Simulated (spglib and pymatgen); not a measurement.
An unreduced description of a crystal follows.

```
CELL_PARAMETERS angstrom
     -9.38143    12.40083    -3.05176
      0.00000   -12.40083     3.05176
      9.38143    12.40083     0.00000
ATOMIC_POSITIONS crystal
  B  0.08455 0.28114 0.77315
  B  0.36335 0.55994 0.55195
  B  0.53695 0.73354 0.27315
  B  0.81575 0.01234 0.05195
  Fe 0.09235 0.28894 0.30035
  Fe 0.95015 0.64674 0.41255
  Fe 0.95015 0.64674 0.91255
  Fe 0.31675 0.51334 0.02475
  Fe 0.67745 0.37404 0.13695
  Fe 0.95015 0.14674 0.91255
  Fe 0.22285 0.91944 0.68815
  Fe 0.95015 0.14674 0.41255
  Fe 0.22865 0.92524 0.18815
  Fe 0.58355 0.78014 0.80035
  Fe 0.67165 0.36824 0.63695
  Fe 0.80795 0.00454 0.52475
  O  0.19495 0.89154 0.05275
  O  0.64575 0.84234 0.95605
  O  0.53335 0.72994 0.64815
  O  0.25455 0.45114 0.86905
  O  0.68315 0.87974 0.27235
  O  0.98575 0.68234 0.55275
  O  0.34155 0.53814 0.45605
  O  0.21715 0.41374 0.55275
  O  0.36695 0.56354 0.17695
  O  0.26335 0.95994 0.33115
  O  0.55875 0.75534 0.36905
  O  0.96355 0.16014 0.05275
  O  0.63695 0.33354 0.49395
  O  0.06215 0.25874 0.67695
  O  0.42615 0.12274 0.99395
  O  0.70535 0.40194 0.77235
  O  0.91455 0.61114 0.27235
  O  0.47415 0.17074 0.83115
  O  0.93675 0.13334 0.77235
  O  0.83815 0.03474 0.14815
```

Question: Find the space group, the conventional cell and the occupied Wyckoff positions.

Answer: Orthorhombic, point group mmm, Pearson symbol oP36; the primitive cell holds 36 atoms. Sites, in one of the equivalent choices of origin:

Space group Pbam (No. 55); a = 9.381 Å, b = 12.401 Å, c = 3.052 Å, α = β = γ = 90.00°

```
atom  site  symmetry       x       y       z
----  ----  --------  ------  ------  ------
Fe      2d     ..2/m  0.0000  0.5000  0.5000
Fe      4h       ..m  0.2456  0.1122  0.5000
Fe      4g       ..m  0.0029  0.2756  0.0000
Fe      2a     ..2/m  0.0000  0.0000  0.0000
B       4h       ..m  0.2738  0.3606  0.5000
O       4h       ..m  0.3479  0.4565  0.5000
O       4h       ..m  0.1268  0.3598  0.5000
O       4g       ..m  0.1046  0.1402  0.0000
O       4g       ..m  0.3946  0.0814  0.0000
O       4h       ..m  0.3476  0.2644  0.5000
```

The structure is the DFT-relaxed one (GGA, GGA+U or r2SCAN) of Materials Project entry mp-22223. Worked out with spglib and pymatgen to 0.01 Å.
